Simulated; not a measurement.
# Se on Ni(111): change of the work function

Wanted: Δφ(θ) for Se/Ni(111), starting from the fcc site.

Main program and level: unnamed code; plane-wave DFT, PBE, built-in PAW.

### Step 1. The structure

The cell holds 4 atoms: 4 Ni. Cell: a = 2.489 Å, b = 2.489 Å, c = 24.097 Å, α = 90.0°, β = 90.0°, γ = 60.0°. Vacuum lies along c.

As a file:

```cif
data_structure
_symmetry_space_group_name_H-M 'P 1'
_symmetry_Int_Tables_number 1
_cell_length_a 2.4890
_cell_length_b 2.4890
_cell_length_c 24.0968
_cell_angle_alpha 90.000
_cell_angle_beta 90.000
_cell_angle_gamma 60.000
_cell_volume 129.28
loop_
_atom_site_label
_atom_site_type_symbol
_atom_site_fract_x
_atom_site_fract_y
_atom_site_fract_z
_atom_site_occupancy
Ni1 Ni 0.00000 0.00000 0.37349 1
Ni2 Ni 0.33333 0.33333 0.45783 1
Ni3 Ni 0.66667 0.66667 0.54217 1
Ni4 Ni 0.00000 0.00000 0.62651 1
```

### Step 2. The clean slab

The bare slab comes first, as the zero from which every change is counted. The two lowest layers are held at bulk places and the upper ones relax. The dipole correction removes the false field that a one-sided slab makes across the periodic vacuum, so each face gets a flat vacuum level of its own.

Input file input.yaml:

```yaml
crystal:
  lattice:
    - [2.4890158698, 0.0, 0.0]
    - [1.2445079349, 2.1555509736, 0.0]
    - [0.0, 0.0, 24.0968188426]
  atoms:
    - { symbol: Ni, position: [0.0, 0.0, 0.3734932839], spin: 0.7 }
    - { symbol: Ni, position: [0.3333333333, 0.3333333333, 0.4578310946], spin: 0.7 }
    - { symbol: Ni, position: [0.6666666667, 0.6666666667, 0.5421689054], spin: 0.7 }
    - { symbol: Ni, position: [0.0, 0.0, 0.6265067161], spin: 0.7 }
magnetization:
  spin_polarized: true
kpoints:
  mp_grid: { grid: [12, 12, 1] }
hamiltonian:
  xc: pbe
scf:
  occupations: { method: fermi_dirac, width: 0.1 }
  convergence: { dr2_threshold: 1.0e-08 }
efield:
  axis: 3
  dipole_correction: true
  ramp_position: 0.97
  ramp_width: 0.06
relax:
  f_tol: 0.02
  max_steps: 60
  constraints: [{ sites: [0, 1] }]
output:
  write_potential: true
  write_density: true
  volumetric_format: npy
```

Run with:

```bash
dft run input.yaml --threads 4 --pin off --max-ram 6144MiB --backend cpu --events-out ev --progress --plain --runs-dir out
```

Numbers of over 12 decimals in the logs are rounded to 6 here.

The program printed:

```text
Engine: dft, x86_64-unknown-linux-gnu
Pseudopotentials: kind: paw
Pseudopotential: Ni, paw, valence charge 18, recommended cutoff 420 eV (normal), Ni.paw
Functional definition: PBE
  parameter kappa = 0.804
  parameter beta = 0.066725
  exchange = pbe_x(kappa = kappa, mu = beta*pi^2/3)
  correlation = pbe_c(beta = beta)
Crystal: 4 atoms, lattice volume = 129.284 Å³
Basis set: ecut = 420 eV, 2439 PW (Γ), exchange–correlation on 36×36×324 points (8 copies of the dense FFT grid, shifted against one another)
Bands: 45, of which v1, the nominal top of the filled ones, is band 36 counted from 1 (35 counted from 0)
Symmetry: 6 space group operations
k-points: 19 of 144 (time reversal used)
Non-local potential: Ni, projectors of the file, l = 0: 3, l = 1: 2, l = 2: 3, l = 3: 1
PAW form: soft (Blöchl's): semilocal exchange-correlation on the pseudo side does not see the compensation charge
PAW one-centre angular grid: Ni, 590 points (default); XC on 64 Gauss nodes
Initial density: superposition of atomic densities (neutral atoms: chi_scale 0, normalization atom)
Starting moments: Σ|m| = 2.8 μB on 4 of 4 sites
Initial wavefunctions: pseudopotential atomic-orbital guess
Functional: x = pbe(κ = 0.804, μ = 0.219515), c = pbe(β = 0.066725)
SCF iter   1: F=—  HF=-23353.905145 eV  |F-HF|=—  |Δ(HF+E_count)|=         —  Δρ=2.86e-2 (↑1.12e-2 ↓2.86e-2)  dr2=2.62e0  dr2_m=2.76e-1  M=2.997 μB ∫|m|=3.146 μB  β_m=1.00  ethr=3.10e-3  p=0.000 e·Å  D=5.13e-13 V/Å  ΔV_dip=-0.00 eV  dr2_dipole=4.80e-7  V_vac-E_F(+/−)=7.25/7.25 eV  ⟨swp⟩=10.9  Hψ=8806  notcnv=0  defer=16
Mixer restart at iter 1: flushing history
efield: sawtooth ramp at fractional position 0.9700 (set: `efield.ramp_position`, or a place that a band, a saddle search or an elastic batch's reference lends), width 0.0600; the density the first Hamiltonian is built on has a dipole p = 0.000 e·Å; the dipole correction subtracts the counter field D = 5.13e-13 V/Å, which shifts the + side's vacuum level by -0.00 eV against the − side's; the planar-averaged density in the ramp window peaks in size at 7.6e-6 e/Å³
preconditioner: auto → LDOS  [metal: Δε(μ)=0.005 eV  Ē_g=7.174 eV  σ=0.100 eV  W_gap=0.01  n_scr=18 (ndim 8)  ℏωp=20.7 eV  f_vac=0.604  D(μ)=7.90/eV (n_scr^D=102)]
spin=Collinear: LDOS preconditioning applied to the charge; magnetization (m = ρ↑ − ρ↓) channel mixes plain (no charge-response kernel on spin).
SCF iter   2: F=—  HF=-23354.537091 eV  |F-HF|=—  |Δ(HF+E_count)|=   6.32e-1  Δρ=1.21e-2 (↑1.21e-2 ↓9.37e-3)  dr2=4.70e-1  dr2_m=6.08e-3  M=2.950 μB ∫|m|=3.239 μB  β_m=0.32  ethr=3.10e-3  p=-0.000 e·Å  D=-1.18e-5 V/Å  ΔV_dip=0.00 eV  dr2_dipole=1.68e-7  V_vac-E_F(+/−)=6.45/6.45 eV  ⟨swp⟩=2.3  Hψ=2954  notcnv=0  defer=39
density mixer auto → msr1: a metal under ldos (density of states about μ 3.85 of a free-electron gas's, 18 screened modes)
SCF iter   3: F=—  HF=-23355.900691 eV  |F-HF|=—  |Δ(HF+E_count)|=    1.36e0  Δρ=6.31e-3 (↑6.31e-3 ↓4.98e-3)  dr2=1.22e-1  dr2_m=5.55e-3  M=2.942 μB ∫|m|=3.263 μB  β_m=0.52  ethr=6.53e-4  p=-0.000 e·Å  D=-1.94e-7 V/Å  ΔV_dip=0.00 eV  dr2_dipole=6.01e-9  V_vac-E_F(+/−)=6.01/6.01 eV  ⟨swp⟩=3.0  Hψ=2841  notcnv=0  defer=40
SCF iter   4: F=—  HF=-23357.393574 eV  |F-HF|=—  |Δ(HF+E_count)|=         —  Δρ=6.98e-3 (↑4.12e-3 ↓6.98e-3)  dr2=1.03e-1  dr2_m=3.75e-3  M=2.826 μB ∫|m|=3.215 μB  β_m=0.52  ethr=1.70e-4  p=-0.000 e·Å  D=-2.45e-6 V/Å  ΔV_dip=0.00 eV  dr2_dipole=3.16e-9  V_vac-E_F(+/−)=5.44/5.44 eV  ⟨swp⟩=3.7  Hψ=3872  notcnv=0  defer=38
SCF iter   5: F=—  HF=-23357.642354 eV  |F-HF|=—  |Δ(HF+E_count)|=   2.49e-1  Δρ=4.88e-3 (↑1.50e-3 ↓4.88e-3)  dr2=3.19e-2  dr2_m=5.57e-3  M=2.736 μB ∫|m|=3.135 μB  β_m=0.76  ethr=1.43e-4  p=0.000 e·Å  D=1.02e-6 V/Å  ΔV_dip=-0.00 eV  dr2_dipole=4.36e-9  V_vac-E_F(+/−)=5.26/5.26 eV  ⟨swp⟩=2.4  Hψ=2763  notcnv=0  defer=40
SCF iter   6: F=—  HF=-23357.693928 eV  |F-HF|=—  |Δ(HF+E_count)|=   5.16e-2  Δρ=2.88e-3 (↑1.47e-3 ↓2.88e-3)  dr2=1.26e-2  dr2_m=1.52e-3  M=2.669 μB ∫|m|=3.070 μB  β_m=0.86  ethr=4.44e-5  p=-0.000 e·Å  D=-5.88e-6 V/Å  ΔV_dip=0.00 eV  dr2_dipole=2.13e-8  V_vac-E_F(+/−)=5.15/5.15 eV  ⟨swp⟩=2.2  Hψ=2708  notcnv=0  defer=40
SCF iter   7: F=—  HF=-23357.694448 eV  |F-HF|=—  |Δ(HF+E_count)|=   5.20e-4  Δρ=2.31e-3 (↑1.35e-3 ↓2.31e-3)  dr2=9.68e-3  dr2_m=5.46e-4  M=2.662 μB ∫|m|=3.065 μB  β_m=0.72  ethr=1.75e-5  p=0.000 e·Å  D=1.37e-5 V/Å  ΔV_dip=-0.00 eV  dr2_dipole=5.05e-8  V_vac-E_F(+/−)=5.06/5.06 eV  ⟨swp⟩=2.7  Hψ=3609  notcnv=0  defer=46
SCF iter   8: F=—  HF=-23357.693229 eV  |F-HF|=—  |Δ(HF+E_count)|=   1.22e-3  Δρ=4.06e-4 (↑1.85e-4 ↓4.06e-4)  dr2=3.64e-4  dr2_m=1.71e-5  M=2.660 μB ∫|m|=3.064 μB  β_m=0.68  ethr=1.34e-5  p=-0.000 e·Å  D=-3.62e-6 V/Å  ΔV_dip=0.00 eV  dr2_dipole=1.02e-8  V_vac-E_F(+/−)=5.09/5.09 eV  ⟨swp⟩=2.0  Hψ=2577  notcnv=0  defer=48
SCF iter   9: F=—  HF=-23357.693190 eV  |F-HF|=—  |Δ(HF+E_count)|=   3.90e-5  Δρ=1.79e-4 (↑7.00e-5 ↓1.79e-4)  dr2=3.02e-5  dr2_m=1.70e-5  M=2.661 μB ∫|m|=3.067 μB  β_m=0.69  ethr=5.05e-7  p=0.000 e·Å  D=3.89e-6 V/Å  ΔV_dip=-0.00 eV  dr2_dipole=1.52e-8  V_vac-E_F(+/−)=5.09/5.09 eV  ⟨swp⟩=3.2  Hψ=3585  notcnv=0  defer=48
SCF iter  10: F=—  HF=-23357.693186 eV  |F-HF|=—  |Δ(HF+E_count)|=   3.73e-6  Δρ=5.06e-5 (↑4.29e-5 ↓5.06e-5)  dr2=1.84e-6  dr2_m=2.32e-6  M=2.661 μB ∫|m|=3.067 μB  β_m=0.80  ethr=4.19e-8  p=-0.000 e·Å  D=-3.66e-6 V/Å  ΔV_dip=0.00 eV  dr2_dipole=5.48e-9  V_vac-E_F(+/−)=5.08/5.08 eV  ⟨swp⟩=2.1  Hψ=2621  notcnv=0  defer=48
SCF iter  11: F=—  HF=-23357.693187 eV  |F-HF|=—  |Δ(HF+E_count)|=   9.70e-7  Δρ=2.04e-5 (↑1.28e-5 ↓2.04e-5)  dr2=6.06e-7  dr2_m=1.91e-7  M=2.661 μB ∫|m|=3.067 μB  β_m=0.87  ethr=2.55e-9  p=0.000 e·Å  D=7.86e-6 V/Å  ΔV_dip=-0.00 eV  dr2_dipole=2.86e-8  V_vac-E_F(+/−)=5.08/5.08 eV  ⟨swp⟩=2.0  Hψ=2534  notcnv=0  defer=48
SCF iter  12: F=—  HF=-23357.693187 eV  |F-HF|=—  |Δ(HF+E_count)|=   2.52e-7  Δρ=1.80e-5 (↑1.51e-5 ↓1.80e-5)  dr2=9.34e-7  dr2_m=1.72e-8  M=2.661 μB ∫|m|=3.067 μB  β_m=0.65  ethr=8.42e-10  p=-0.000 e·Å  D=-1.24e-5 V/Å  ΔV_dip=0.00 eV  dr2_dipole=7.48e-8  V_vac-E_F(+/−)=5.08/5.08 eV  ⟨swp⟩=2.4  Hψ=3367  notcnv=0  defer=48
SCF iter  13: F=—  HF=-23357.693187 eV  |F-HF|=—  |Δ(HF+E_count)|=   2.13e-7  Δρ=3.07e-6 (↑2.14e-6 ↓3.07e-6)  dr2=3.88e-8  dr2_m=2.54e-9  M=2.661 μB ∫|m|=3.067 μB  β_m=0.82  ethr=8.42e-10  p=-0.000 e·Å  D=-2.09e-6 V/Å  ΔV_dip=0.00 eV  dr2_dipole=9.86e-9  V_vac-E_F(+/−)=5.08/5.08 eV  ⟨swp⟩=2.1  Hψ=2507  notcnv=0  defer=48
[...]
density mixer auto → msr1: a metal under ldos (density of states about μ 3.54 of a free-electron gas's, 18 screened modes)
SCF iter   3: F=—  HF=-23357.695252 eV  |F-HF|=—  |Δ(HF+E_count)|=   3.41e-6  Δρ=3.61e-4 (↑3.61e-4 ↓2.26e-4)  dr2=1.97e-4  dr2_m=3.77e-5  M=2.664 μB ∫|m|=3.069 μB  β_m=0.44  ethr=1.15e-6  p=0.001 e·Å  D=1.05e-3 V/Å  ΔV_dip=-0.03 eV  dr2_dipole=3.96e-5  V_vac-E_F(+/−)=5.05/5.08 eV  ⟨swp⟩=1.8  Hψ=2157  notcnv=0  defer=48
SCF iter   4: F=—  HF=-23357.695307 eV  |F-HF|=—  |Δ(HF+E_count)|=   5.47e-5  Δρ=1.71e-4 (↑1.71e-4 ↓1.57e-4)  dr2=3.28e-5  dr2_m=2.05e-5  M=2.663 μB ∫|m|=3.067 μB  β_m=0.46  ethr=2.74e-7  p=0.001 e·Å  D=8.25e-4 V/Å  ΔV_dip=-0.02 eV  dr2_dipole=2.72e-8  V_vac-E_F(+/−)=5.06/5.08 eV  ⟨swp⟩=1.5  Hψ=1939  notcnv=0  defer=48
SCF iter   5: F=—  HF=-23357.695322 eV  |F-HF|=—  |Δ(HF+E_count)|=   1.50e-5  Δρ=7.38e-5 (↑5.22e-5 ↓7.38e-5)  dr2=5.12e-6  dr2_m=4.01e-6  M=2.662 μB ∫|m|=3.067 μB  β_m=0.61  ethr=4.56e-8  p=0.000 e·Å  D=6.00e-4 V/Å  ΔV_dip=-0.01 eV  dr2_dipole=8.33e-7  V_vac-E_F(+/−)=5.07/5.08 eV  ⟨swp⟩=2.1  Hψ=2955  notcnv=0  defer=48
SCF iter   6: F=—  HF=-23357.695328 eV  |F-HF|=—  |Δ(HF+E_count)|=   6.07e-6  Δρ=4.56e-5 (↑4.34e-5 ↓4.56e-5)  dr2=5.60e-6  dr2_m=7.70e-7  M=2.661 μB ∫|m|=3.066 μB  β_m=0.57  ethr=7.11e-9  p=0.000 e·Å  D=4.49e-4 V/Å  ΔV_dip=-0.01 eV  dr2_dipole=1.57e-7  V_vac-E_F(+/−)=5.07/5.08 eV  ⟨swp⟩=3.2  Hψ=3570  notcnv=0  defer=48
SCF iter   7: F=—  HF=-23357.695328 eV  |F-HF|=—  |Δ(HF+E_count)|=   4.50e-7  Δρ=2.50e-5 (↑2.50e-5 ↓1.50e-5)  dr2=2.58e-6  dr2_m=2.43e-7  M=2.661 μB ∫|m|=3.065 μB  β_m=0.52  ethr=7.11e-9  p=0.000 e·Å  D=3.65e-4 V/Å  ΔV_dip=-0.01 eV  dr2_dipole=9.17e-7  V_vac-E_F(+/−)=5.07/5.08 eV  ⟨swp⟩=2.1  Hψ=2796  notcnv=0  defer=48
SCF iter   8: F=—  HF=-23357.695328 eV  |F-HF|=—  |Δ(HF+E_count)|=   1.03e-7  Δρ=1.02e-5 (↑9.79e-6 ↓1.02e-5)  dr2=4.18e-8  dr2_m=1.01e-7  M=2.661 μB ∫|m|=3.065 μB  β_m=0.69  ethr=3.58e-9  p=0.000 e·Å  D=3.80e-4 V/Å  ΔV_dip=-0.01 eV  dr2_dipole=2.27e-9  V_vac-E_F(+/−)=5.07/5.08 eV  ⟨swp⟩=2.4  Hψ=2337  notcnv=0  defer=48
SCF iter   9: F=—  HF=-23357.695329 eV  |F-HF|=—  |Δ(HF+E_count)|=   1.87e-7  Δρ=4.88e-6 (↑4.08e-6 ↓4.88e-6)  dr2=1.37e-7  dr2_m=1.15e-8  M=2.660 μB ∫|m|=3.065 μB  β_m=0.62  ethr=5.80e-11  p=0.000 e·Å  D=3.76e-4 V/Å  ΔV_dip=-0.01 eV  dr2_dipole=2.33e-9  V_vac-E_F(+/−)=5.07/5.08 eV  ⟨swp⟩=3.1  Hψ=3709  notcnv=0  defer=48
SCF iter  10: F=—  HF=-23357.695329 eV  |F-HF|=—  |Δ(HF+E_count)|=   2.00e-9  Δρ=2.48e-6 (↑2.48e-6 ↓2.27e-6)  dr2=2.53e-8  dr2_m=3.11e-9  M=2.660 μB ∫|m|=3.065 μB  β_m=0.56  ethr=5.80e-11  p=0.000 e·Å  D=3.70e-4 V/Å  ΔV_dip=-0.01 eV  dr2_dipole=7.80e-9  V_vac-E_F(+/−)=5.07/5.08 eV  ⟨swp⟩=2.3  Hψ=3260  notcnv=0  defer=48
SCF iter  11: F=—  HF=-23357.695329 eV  |F-HF|=—  |Δ(HF+E_count)|=   4.09e-9  Δρ=1.37e-6 (↑1.37e-6 ↓1.25e-6)  dr2=3.07e-9  dr2_m=1.06e-9  M=2.660 μB ∫|m|=3.065 μB  β_m=0.56  ethr=3.52e-11  p=0.000 e·Å  D=3.74e-4 V/Å  ΔV_dip=-0.01 eV  dr2_dipole=4.13e-10  V_vac-E_F(+/−)=5.07/5.08 eV  ⟨swp⟩=2.0  Hψ=2492  notcnv=0  defer=48
SCF iter  12: F=—  HF=-23357.695329 eV  |F-HF|=—  |Δ(HF+E_count)|=  1.09e-10  Δρ=9.57e-7 (↑9.57e-7 ↓4.74e-7)  dr2=1.33e-9  dr2_m=5.61e-10  M=2.660 μB ∫|m|=3.065 μB  β_m=0.78  ethr=4.26e-12  p=0.000 e·Å  D=3.75e-4 V/Å  ΔV_dip=-0.01 eV  dr2_dipole=7.23e-11  V_vac-E_F(+/−)=5.07/5.08 eV  ⟨swp⟩=2.1  Hψ=2475  notcnv=0  defer=48
SCF iter  13: F=—  HF=-23357.695329 eV  |F-HF|=—  |Δ(HF+E_count)|=   1.55e-9  Δρ=2.68e-6 (↑4.03e-7 ↓2.68e-6)  dr2=1.70e-8  dr2_m=1.72e-9  M=2.660 μB ∫|m|=3.065 μB  β_m=0.89  ethr=1.84e-12  p=0.000 e·Å  D=3.77e-4 V/Å  ΔV_dip=-0.01 eV  dr2_dipole=1.19e-11  V_vac-E_F(+/−)=5.07/5.08 eV  ⟨swp⟩=2.0  Hψ=2401  notcnv=0  defer=48
SCF iter  14: F=-23357.695329 eV  HF=-23357.695329 eV  |F-HF|=3.09e-9  |Δ(HF+E_count)|=  7.39e-10  Δρ=9.82e-7 (↑4.18e-7 ↓9.82e-7)  dr2=3.32e-9  dr2_m=1.19e-10  M=2.660 μB ∫|m|=3.065 μB  ethr=1.84e-12  p=0.000 e·Å  D=3.78e-4 V/Å  ΔV_dip=-0.01 eV  dr2_dipole=6.55e-10  V_vac-E_F(+/−)=5.07/5.08 eV  ⟨swp⟩=6.4  Hψ=10612  notcnv=0
SCF 3 converged in 14 iterations: F = -23357.695329 eV  dr2 = 3.32e-9
relax step   3: F+E_penalty+E_count = -23357.69532857 eV  Δ(F+E_penalty+E_count) = -7.169e-4 eV  max|allowed force component| = 2.489e-3 eV/Å  Δτ_max = 0.0193 Å  (14 SCF iters, accepted)
NSCF: frozen V_eff on 19 k-points
the band table was solved once a step of the walk had ended and its energy, with any forces and stress, was formed, with the checks that follow a solve (9223 applications of the Hamiltonian). They found nothing against the state; the energy, forces and stress were not computed again (output.eigenvalues in the input reference)
WARN: The output density's exchange-correlation potential varies sharply where the density is thin. Do not read a vacuum level from v_tot or v_xc, or from such a field of the output density. On a cell that repeats whose density bears no net charge and no dipole along the vacuum's axis use v_es (v_loc + v_h of the components); under efield.dipole_correction with no amplitude use v_es + v_field, which holds any externa [...]
SCF converged after 14 iterations
Magnetization: 2.6604 μB (37.3302 up, 34.6698 down)
Absolute magnetization: 3.0681 μB (∫|ρ↑−ρ↓|, with the PAW one-centre terms)
Spin contamination: 0.0397 ħ² per cell (⟨S²⟩ above its minimum at these occupations)
Per-site moments (μB) at R_I (Å): [(0.697093, 1.026719), (0.715500, 1.024444), (0.716982, 1.017614), (0.700575, 1.017614)]
Free energy (F): -23357.695329 eV
Harris-Foulkes:  -23357.695329 eV  (|F-HF|=3.09e-9)
Internal energy: -23357.459514 eV  (E = F + TS)
E sigma→0 (E₀):  -23357.577421 eV
Entropy (-TS):   -0.235815 eV (-58.954 meV/atom)
Fermi energy:    2.806611 eV
Dipole field:    D = 0.000421 V/Å  (p = 0.000301 e·Å, saw-weighted, corrected)
Work function:   Φ+ = 5.0720 eV   Φ− = 5.0821 eV
Levels:          The Fermi level and band energies are counted from a zero that moves with the ramp; work functions are not
--- Per-component energies (eV) ---
  E_band       = -2233.047862
  E_kinetic    = 1126.070186
  E_local      = -172553.797078  (includes V_loc(G=0)·N_el)
  E_nonlocal   = 2547.333319
  E_hartree    = 84594.329656
  E_xc         = -336.334412
  E_vxc        = -433.429833  (∫ρ·V_xc dr)
  E_paw        = -6522.740084  (= ΣΔE_a)
  E_vpaw       = -2107.890509  (= ΣTr[D̂ρ^β])
  E_aug_tail   = 0.002094  (compensation charges beyond the density's cutoff)
  E_efield     = 0.000000  (sawtooth field / dipole correction)
  E_vefield    = 0.000308  (∫n·V_field dr)
  E_ewald      = 67787.676805
  E_smearing   = -0.235815  (= −TS)
  E_closure    = -0.000000  (closes the sum)
  Σ components = -23357.695329   (vs F -23357.695329, Δ=0.00e0)
--- Forces (eV/Å), atoms counted from 1 ---
  atom   1  Ni     0.00000000    -0.00000000     0.14360215
  atom   2  Ni    -0.00000000    -0.00000000    -0.14451426
  atom   3  Ni     0.00000000     0.00000000    -0.00159028
  atom   4  Ni    -0.00000000     0.00000000     0.00248866
  max |Σ_I F_I| component: 1.37e-5 eV/Å
--- Band table (eV; the first three rows and the last of 38) ---
  k-point 0 ↑: bands = [... 32 lower, 1.4980, 1.6464, 1.6464, 2.0208, 2.0208, 2.1301, 2.1788, 2.1788, ... 5 higher]
  k-point 1 ↑: bands = [... 32 lower, 1.4402, 1.5080, 1.6627, 1.6938, 1.8504, 2.0182, 2.1827, 2.7997, ... 5 higher]
  k-point 2 ↑: bands = [... 32 lower, 1.2167, 1.3936, 1.5035, 1.6730, 2.0108, 2.1822, 2.1914, 3.6577, ... 5 higher]
  k-point 18 ↓: bands = [... 32 lower, 2.7441, 2.8850, 2.8850, 2.8927, 7.8453, 8.0826, 8.0958, 8.8517, ... 5 higher]
--- Relaxed structure (3 steps of the walk, 3 accepted, 0 SCFs on fresh bases) ---
  F+E_penalty+E_count = -23357.69532857 eV   max|allowed force component| = 2.489e-3 eV/Å
  atoms:
    - { symbol: Ni, position: [0.0, 0.0, 0.373493] }
    - { symbol: Ni, position: [0.333333, 0.333333, 0.4578310946] }
    - { symbol: Ni, position: [0.666667, 0.666667, 0.541888] }
    - { symbol: Ni, position: [0, 0.0, 0.625102] }
```

Run time: 7.3 s. Hardware: 4 threads of AMD EPYC 9R45 (Zen 5), shared host; peak memory 0.58 GiB.

Relaxation path:

```csv
step,energy less that of the first step (eV),largest force component (eV/Å)
1,0.0000,0.1468
2,-0.0014,0.0868
3,-0.0021,0.0025
```

The run keeps the 6 symmetry operations that it works with, so distortions that break them were not tested.

The atoms that moved most (Å):

```csv
atom,dx,dy,dz,length
Ni4,0.000,0.000,-0.034,0.034
Ni3,0.000,0.000,-0.007,0.007
```

Final coordinates:

```cif
data_structure
_symmetry_space_group_name_H-M 'P 1'
_symmetry_Int_Tables_number 1
_cell_length_a 2.4890
_cell_length_b 2.4890
_cell_length_c 24.0968
_cell_angle_alpha 90.000
_cell_angle_beta 90.000
_cell_angle_gamma 60.000
_cell_volume 129.28
loop_
_atom_site_label
_atom_site_type_symbol
_atom_site_fract_x
_atom_site_fract_y
_atom_site_fract_z
_atom_site_occupancy
Ni1 Ni 0.00000 0.00000 0.37349 1
Ni2 Ni 0.33333 0.33333 0.45783 1
Ni3 Ni 0.66667 0.66667 0.54189 1
Ni4 Ni 0.00000 0.00000 0.62510 1
```

This step gave:

| Item | Value |
| --- | --- |
| energy at zero smearing | -23357.5774 eV |
| total moment | 2.660 μB |
| site moments | 0.6971, 0.7155, 0.7170, 0.7006 μB |
| work function, upper face | 5.072 eV |
| dipole along the normal | 3.01e-4 e·Å |

Running mean over 2.032 Å of the planar mean; the ramp of the sawtooth is left out. The electron's electrostatic potential energy less the Fermi level by z:

```csv
z (Å),electron's electrostatic potential energy less the Fermi level (eV)
3.0,5.08
3.5,5.08
4.0,5.08
4.5,5.08
5.0,5.08
5.5,5.07
6.0,5.03
6.5,4.90
7.0,4.40
7.5,2.24
8.0,-3.19
8.5,-8.38
9.0,-10.0
9.5,-10.3
10.0,-10.3
10.5,-10.4
11.0,-10.4
11.5,-10.4
12.0,-10.5
12.5,-10.5
13.0,-10.4
13.5,-10.5
14.0,-10.6
14.5,-10.5
15.0,-10.2
15.5,-8.78
16.0,-3.97
16.5,1.74
17.0,4.26
17.5,4.85
18.0,5.01
18.5,5.06
19.0,5.07
19.5,5.07
20.0,5.07
20.5,5.07
21.0,5.07
```

Site moment by atom:

```csv
atom,site moment (μB)
Ni1,0.697
Ni2,0.716
Ni3,0.717
Ni4,0.701
```

The relaxation took 3 steps and lowered the energy by 0.0021 eV; the largest force on the free atoms ends at 0.0025 eV/Å.

The work function of the upper face is 5.07 eV.

(Part 1 of 3 ends here.)

[Logs are printed without paths, hosts, clocks, repeated set-up lines and the standing remarks that a program may print on its own settings, such as how far it seeks lower states.]

[Hosts, paths, dates, database ids (printed as entryN), source tags and the programs' standing remarks are cut or masked in the printed files.]

[Maps of the electrostatic potential energy from the program leave out the sawtooth potential of an applied field or a dipole correction, so their vacuum need not be flat; planar profiles and work functions include it.]
